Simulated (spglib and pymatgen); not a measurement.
BaAl₂ in Fd-3m

```cif
data_Al16Ba8
_chemical_formula_sum 'Ba8 Al16'
_space_group_name_H-M_alt 'Fd-3m :1'
_space_group_IT_number 227
_space_group_name_Hall 'F 4d 2 3 -1d'
_cell_length_a 8.53012
_cell_length_b 8.53012
_cell_length_c 8.53012
_cell_angle_alpha 90.000
_cell_angle_beta 90.000
_cell_angle_gamma 90.000
loop_
_atom_site_label
_atom_site_type_symbol
_atom_site_symmetry_multiplicity
_atom_site_Wyckoff_symbol
_atom_site_fract_x
_atom_site_fract_y
_atom_site_fract_z
_atom_site_occupancy
Ba1 Ba 8 b 0.50000 0.50000 0.50000 1
Al1 Al 16 c 0.12500 0.12500 0.12500 1
```

Question: Decompose the zone-centre vibrations into irreducible representations and say which are IR or Raman active.

Answer: Point group m-3m, 6 atoms in the primitive cell, 18 modes. Γ = T2g + A2u + Eu + 3T1u + T2u. Acoustic: T1u. IR active: 2T1u. Raman active: T2g. Silent: A2u + Eu + T2u. (Labels as in phonopy's character tables, standard setting.)

Question: Can this crystal be polar, piezoelectric or chiral, and how many independent tensor components has it?

Answer: 
| Item | Result |
|---|---|
| Point group | m-3m |
| Centre of inversion | yes |
| Chiral (Sohncke) group | no |
| Spontaneous polarisation | forbidden |
| Dielectric tensor | 1 independent; non-zero ε11, ε22, ε33 |
| Piezoelectric tensor | all zero |
| Elastic tensor | 3 independent; non-zero C11, C12, C13, C22, C23, C33, C44, C55, C66 |

(Cartesian frame: a along x, b in the xy plane; Voigt indices.)

Structure: Materials Project mp-551, relaxed with DFT. By spglib and pymatgen, symprec 0.01 Å.
